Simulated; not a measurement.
Consider TiS2 (1T sheet).

The cell holds 3 atoms: 1 Ti and 2 S. Cell: a = 3.417 Å, b = 3.417 Å, c = 29.382 Å, α = 90.0°, β = 90.0°, γ = 120.0°. Vacuum lies along c.

```
Ti S
1.0
     0.00000    2.41620    2.41620
     2.41620   -2.41620    0.00000
    16.96352   16.96352  -16.96352
Ti S
1 2
Direct
  0.00000 0.00000 0.31977
  0.33333 0.66667 0.36803
  0.66667 0.33333 0.27151
```

The structure was relaxed with PBE. The structure was generated from a model, not taken from a measurement. The runs that relaxed it are not among those shown. The program's search for lower electronic states was switched off, so nothing shows that the state found is the lowest. PAW set soft_2, made with PBE.

A constrained-RPA run (non-magnetic PBE; Ti t2g + anion p, bands v6 to c3, 6×6×1 mesh, medium accuracy) builds 9 functions on bands 7.0 eV wide, with 12.0 electrons in the window. The bare on-site interaction is 16.2 eV and the bare J 0.58 eV.

What U and J survive the screening?

On the Ti t2g shell, U = 5.43 eV (34 % of the bare value), U′ = 4.49 eV, J = 0.46 eV.

The parent state is non-magnetic and the interaction static (zero frequency); U depends on the window and the orbitals, so it belongs to this model alone. A window that holds the anion p bands defines a model with explicit ligands; its U belongs to that model and is not the U of DFT+U.

Run time: 69 s on 8 threads of Intel Xeon Platinum 8559C (Emerald Rapids), shared host (SCF and constrained RPA, PBE, TiS2, 3 atoms, k-mesh 9×9×1, cutoff 420 eV, screening k-mesh 6×6×1).

[Paths, hosts, dates, memory and timing lines, banners, echoed tables and standing remarks are left out of the program output.]

[Logs are printed without paths, hosts, clocks, repeated set-up lines and the standing remarks that a program may print on its own settings, such as how far it seeks lower states.]

[Runs of the session that timed out or met a known fault of the program may be left out.]

[Hosts, paths, dates, database ids (printed as entryN), source tags and the programs' standing remarks are cut or masked in the printed files.]
